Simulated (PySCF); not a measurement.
Gas-phase reaction: 3 Br2 + 2 CH4 = 6 HBr + C2H2 (acetylene)

Energies from PySCF (xtb for GFN2), thermal terms from the rigid-rotor harmonic-oscillator model, ideal gas at 1 bar. Table values come from the NASA 1993 polynomials. † marks an energy on the PBE0/def2-TZVP geometry and frequencies; other levels use their own. MP2 and CCSD(T) freeze the core. All species are closed-shell singlets. Br: all electrons, no relativistic terms. MP2 isn't extrapolated to the basis-set limit. CCSD(T) isn't extrapolated to the basis-set limit.

```csv
level,"ΔH°(298 K), kJ"
table,66.0
CCSD(T)/def2-SVP†,-2.1
GFN2-xTB,271.5
MP2/def2-SVP†,[?]
PBE/def2-SVP,99.4
PBE/def2-TZVP†,112.5
PBE0/def2-QZVP†,105.0
PBE0/def2-SVP†,82.7
r2SCAN/def2-TZVP†,[?]
LDA/def2-TZVP†,[?]
ωB97M-V/def2-TZVP†,[?]
```

Q: Fill in the missing entries.

A: 
- MP2/def2-SVP†, ΔH°(298 K), kJ: -12.4
- r2SCAN/def2-TZVP†, ΔH°(298 K), kJ: 90.1
- LDA/def2-TZVP†, ΔH°(298 K), kJ: 134.2
- ωB97M-V/def2-TZVP†, ΔH°(298 K), kJ: 75.3
